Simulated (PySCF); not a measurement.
Gas-phase reaction: 3 SiHCl2 + Si2H5 ⇌ 4 SiH2Cl + SiCl2

Method: PySCF energies plus ideal-gas RRHO corrections (1 bar). † marks an energy on the PBE0/def2-TZVP geometry and frequencies; other levels use their own. MP2 freezes the core. Open shells (unrestricted): SiHCl2 (multiplicity 2), Si2H5 (multiplicity 2), SiH2Cl (multiplicity 2); the rest are closed-shell singlets. SiHCl2, Si2H5, SiH2Cl: computed as isolated molecules; such fragments, hydroxides, amides, oligomers or adducts are transient or little studied in the gas. MP2 isn't extrapolated to the basis-set limit.

PBE0/def2-TZVP gives ΔH°(298 K) = 174 kJ.

Task: What do PBE0/def2-SVP†, PBE0/def2-QZVP†, MP2/def2-TZVPP† give?

Result: PBE0/def2-SVP†: 174 kJ; PBE0/def2-QZVP†: 172 kJ; MP2/def2-TZVPP†: 168 kJ. For scale, ΔH°(298 K) is 174 kJ at this level, 154 kJ at ωB97M-V/def2-TZVP†, and runs from 98 to 197 kJ over the 20 levels computed († marks an energy on the PBE0/def2-TZVP geometry).
